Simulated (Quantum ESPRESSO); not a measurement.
## LiCaH₃ (changed cell): field gradients at the nuclei

```
CaLiH3
1.0
    2.63162     1.51937     4.05959
   -2.63162     1.51937     4.05959
    0.00000    -3.03873     4.05959
Li Ca H
2 2 6
Cartesian
  0.00000   0.00000   0.00000
  0.00000   0.00000   6.08938
  0.00000   0.00000   3.04469
  0.00000   0.00000   9.13407
 -0.31912   1.51937   7.10428
  0.31912  -1.51937   5.07449
 -1.15625  -1.03605   7.10428
  1.15625   1.03605   5.07449
  1.47537  -0.48332   7.10428
 -1.47537   0.48332   5.07449
```
The cell was made here from a computed Materials Project entry: strained by -2 % along the unique axis and by +1 % across it, atoms relaxed (PBE without dispersion, pw.x of a modified build of Quantum ESPRESSO, symmetry kept). The parent is LiCaH3 in R-3c; whether this form has been observed was not checked. Stability against distortions was not tested.

Convention: |Vzz| is the largest principal value, η_Q = (Vxx − Vyy)/Vzz, |C_Q| = |eQVzz/h|. Cores are frozen. Ca had no test against all-electron runs. Static lattice: thermal averaging is not included.

Quadrupole moments taken as inputs (sizes, barn, from the tables of PySCF and pymatgen): ⁷Li 0.0401, ⁴³Ca 0.0408, ²H 0.00286.

**Question.** What do the calculations give at each independent site (field gradients by PBE PAW (JTH datasets; density from pw.x of Quantum ESPRESSO, gradients reconstructed from it by a script), 30 Ha, k-mesh 5×5×5 through Γ)?

**Answer.** 
```json
[
 {"site": "Li (atoms 1, 2)", "site symmetry": "-3", "Vzz (a.u.)": "under 0.02", "η_Q": "–", "∣C_Q∣ (MHz)": "under 0.19 (⁷Li)"},
 {"site": "Ca (atoms 3, 4)", "site symmetry": "32", "Vzz (a.u.)": "0.068", "η_Q": "0.00", "∣C_Q∣ (MHz)": "0.65 (⁴³Ca)"},
 {"site": "H (atoms 5, 6, 7, 8, 9, 10)", "site symmetry": "2", "Vzz (a.u.)": "under 0.02", "η_Q": "–", "∣C_Q∣ (MHz)": "under 0.013 (²H)"}
]
```
